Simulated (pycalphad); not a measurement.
Phase fractions of Al-2.12Cu-0.44Fe (at.%)

CALPHAD calculation (pycalphad, COST 507 light-alloy database (1999)), 1 atm. The data set is of 1999 and partly superseded. Not assessed as a whole: an extrapolation from subsystems, which can miss ternary compounds. Phase fractions are per mole of atoms.

```json
[
 {"T (°C)": "657", "liquid": "1.000", "fcc": "-", "AL13FE4": "-", "ALCU_THETA": "-"},
 {"T (°C)": "577", "liquid": "0.047", "fcc": "0.934", "AL13FE4": "0.018", "ALCU_THETA": "-"},
 {"T (°C)": "497", "liquid": "-", "fcc": "0.963", "AL13FE4": "0.018", "ALCU_THETA": "0.018"},
 {"T (°C)": "417", "liquid": "-", "fcc": "0.938", "AL13FE4": "0.019", "ALCU_THETA": "0.043"},
 {"T (°C)": "337", "liquid": "-", "fcc": "0.926", "AL13FE4": "0.019", "ALCU_THETA": "0.055"},
 {"T (°C)": "257", "liquid": "-", "fcc": "0.921", "AL13FE4": "0.019", "ALCU_THETA": "0.061"}
]
```

Database names, with the compositions (at.%) that they take in these runs: AL13FE4: Al 76 Fe 24; ALCU_THETA: Al 67 Cu 32.
